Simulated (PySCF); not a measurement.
Orbital gap (eV) of eight compounds of closed-shell metals: PBE beside CAM-B3LYP, computed with PySCF for isolated molecules in the bases named; differences from unrounded values. The eight are the first of their class met in an unordered collection, after screening for sound electronic states; none was chosen by its value. Each molecule has one DFT geometry for both levels.

| molecule | basis | CAM-B3LYP |
|---|---|---|
| Al(F)2(Et) (C₂H₅AlF₂), SMILES C[CH2][Al]([F])[F] | def2-TZVP | 10.19 |
| CH₄AlBrO, SMILES C[O][AlH][Br] | def2-TZVP | 9.82 |
| Al(H)(OMe)(SeH) (CH5AlOSe), SMILES C[O][AlH][SeH] | def2-TZVP | 8.83 |
| Al2(mu-OH)2(H)4 (Al2H6O2), SMILES [OH][AlH2].[OH][AlH2] (of the two monomers; the molecule is their bridged dimer), neutral, multiplicity 1 | def2-TZVP | 9.35 |
| Al(AsH2)(Me)(OH) (CH₆AlAsO), SMILES [CH3][Al]([OH])[AsH2] | def2-TZVP | 8.66 |
| Mg(Br)(SMe) (CH3BrMgS), SMILES C[S][Mg][Br] | def2-TZVP | 7.27 |
| Al(H)(Et)(OMe) (C3H9AlO), SMILES C[CH2][AlH][O]C | def2-TZVP | 9.20 |
| Mg(Br)(OMe) (CH3BrMgO), SMILES C[O][Mg][Br] | def2-TZVPD | 8.06 |

Task: Estimate the PBE values and say how PBE differs from CAM-B3LYP over the set. (An estimate is asked for; the answer gives what the named calculation found.)

Result: 
```csv
molecule,PBE,difference
"Al(F)2(Et) (C₂H₅AlF₂), SMILES C[CH2][Al]([F])[F]",5.81,-4.38
"CH₄AlBrO, SMILES C[O][AlH][Br]",5.24,-4.57
"Al(H)(OMe)(SeH) (CH5AlOSe), SMILES C[O][AlH][SeH]",4.76,-4.07
"Al2(mu-OH)2(H)4 (Al2H6O2), SMILES [OH][AlH2].[OH][AlH2] (of the two monomers; the molecule is their bridged dimer), neutral, multiplicity 1",5.02,-4.33
"Al(AsH2)(Me)(OH) (CH₆AlAsO), SMILES [CH3][Al]([OH])[AsH2]",4.69,-3.97
"Mg(Br)(SMe) (CH3BrMgS), SMILES C[S][Mg][Br]",3.34,-3.94
"Al(H)(Et)(OMe) (C3H9AlO), SMILES C[CH2][AlH][O]C",4.86,-4.33
"Mg(Br)(OMe) (CH3BrMgO), SMILES C[O][Mg][Br]",3.63,-4.44
```
PBE lies below CAM-B3LYP in 8 and above it in 0 of the eight; the mean signed difference is -4.25 and the largest -4.57 eV.
